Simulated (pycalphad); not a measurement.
## Phase fractions of Al-32.27Zr (wt.%)

Source of the numbers: pycalphad with the COST 507 light-alloy database (1999); pressure 1 atm. The database dates from 1999; later assessments differ in places, in temperatures and in the compounds included. Phase fractions are per mole of atoms.

```tsv
T (K)	liquid	AL3ZR	fcc
1830	1.000	-	-
1750	0.822	0.178	-
1670	0.682	0.318	-
1590	0.611	0.389	-
1510	0.570	0.430	-
1430	0.545	0.455	-
1350	0.529	0.471	-
1270	0.520	0.480	-
1190	0.513	0.487	-
1110	0.510	0.490	-
1030	0.508	0.492	-
950	0.507	0.493	-
870	-	0.493	0.507
790	-	0.494	0.506
710	-	0.494	0.506
630	-	0.494	0.506
550	-	0.494	0.506
```

Database names, with the compositions (at.%) that they take in these runs: AL3ZR: Al 75 Zr 25.
